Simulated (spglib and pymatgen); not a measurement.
```
Ba3Sn2
1.0
    6.70622     0.00000     0.00000
    0.00000     6.70622     0.00000
    0.00000     0.00000    18.05779
Ba Sn
12 8
Direct
  0.34261   0.91597   0.13603
  0.58403   0.84261   0.88603
  0.65739   0.08403   0.63603
  0.41597   0.15739   0.38603
  0.84261   0.58403   0.11397
  0.08403   0.65739   0.36397
  0.15739   0.41597   0.61397
  0.91597   0.34261   0.86397
  0.82543   0.17457   0.25000
  0.32543   0.32543   0.00000
  0.17457   0.82543   0.75000
  0.67457   0.67457   0.50000
  0.32940   0.41436   0.20254
  0.08564   0.82940   0.95254
  0.67060   0.58564   0.70254
  0.91436   0.17060   0.45254
  0.82940   0.08564   0.04746
  0.58564   0.67060   0.29746
  0.17060   0.91436   0.54746
  0.41436   0.32940   0.79746
```

### Question
Give the reciprocal lattice vectors (with 2π) and the volume of the Brillouin zone.

### Answer
rows in 1/Å:
```
0.9369  0.0000  0.0000
0.0000  0.9369  0.0000
0.0000  0.0000  0.3479
```

Zone volume 0.3054 Å⁻³.

### Question
How many irreducible k-points remain of a Γ-centred 8×8×4 mesh, with time reversal?

### Answer
45 of 256.

The structure is the DFT-relaxed one (GGA, GGA+U or r2SCAN) of Materials Project entry mp-1190176. Analysis: spglib and pymatgen, 0.01 Å.
